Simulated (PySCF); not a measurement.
Gas-phase reaction: 2 N + 2 CH3SiH3 + H2 → H3SiN(CH3)2 + H3SiNH2

Method: PySCF energies plus ideal-gas RRHO corrections (1 bar). † marks an energy on the PBE0/def2-TZVP geometry and frequencies; other levels use their own. CCSD(T) freezes the core. 6-31G* has spherical d functions here. Open shells (unrestricted): N (multiplicity 4); the rest are closed-shell singlets. B3LYP is the form with VWN-RPA correlation. H3SiNH2: computed as isolated molecules; such fragments, hydroxides, amides, oligomers or adducts are transient or little studied in the gas. CCSD(T) isn't extrapolated to the basis-set limit.

LDA/def2-TZVP† gives ΔH°(298 K) = -1238 kJ.

What do CCSD(T)/def2-SVP†, BLYP/def2-TZVP†, B3LYP/6-31G* give?

CCSD(T)/def2-SVP†: -839 kJ; BLYP/def2-TZVP†: -967 kJ; B3LYP/6-31G*: -922 kJ. For scale, ΔH°(298 K) is -1238 kJ at this level, -974 kJ at ωB97M-V/def2-TZVP†, and runs from -1838 to -403 kJ over the 19 levels computed.
